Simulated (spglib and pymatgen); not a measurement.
Simulated powder pattern, Cu Kα, λ = 1.54184 Å (kinematic, ideal powder, no thermal factors, no anomalous dispersion; the 14 strongest lines at most, above 1 %, up to 2θ = 90°):

| 2θ (°) | I/Imax (%) |
|---|---|
| 28.27 | 50 |
| 30.30 | 50 |
| 30.43 | 96 |
| 32.16 | 100 |
| 41.92 | 37 |
| 47.66 | 23 |
| 50.25 | 12 |
| 51.20 | 12 |
| 53.92 | 18 |
| 55.02 | 20 |
| 57.53 | 22 |
| 60.66 | 12 |
| 60.74 | 23 |
| 77.55 | 11 |

### Question
To which candidate does the pattern belong?
(A) CaH2, Pnma (No. 62), a = 5.8988 Å, b = 3.5683 Å, c = 6.7745 Å, α = β = γ = 90.00°
(B) NaH, Fm-3m (No. 225), a = b = c = 4.7728 Å, α = β = γ = 90.00°
(C) CsH, Fm-3m (No. 225), a = b = c = 6.3825 Å, α = β = γ = 90.00°
(D) CaS, Fm-3m (No. 225), a = b = c = 5.7047 Å, α = β = γ = 90.00°

### Answer
A, CaH2, Pnma (No. 62), a = 5.8988 Å, b = 3.5683 Å, c = 6.7745 Å, α = β = γ = 90.00°

Other candidates: CsH, DFT-relaxed, Materials Project mp-1057286; NaH, DFT-relaxed, Materials Project mp-23870; CaS, DFT-relaxed, Materials Project mp-1672.

Coordinates from mp-23713 of the Materials Project (computed, not measured). By spglib and pymatgen, symprec 0.01 Å.
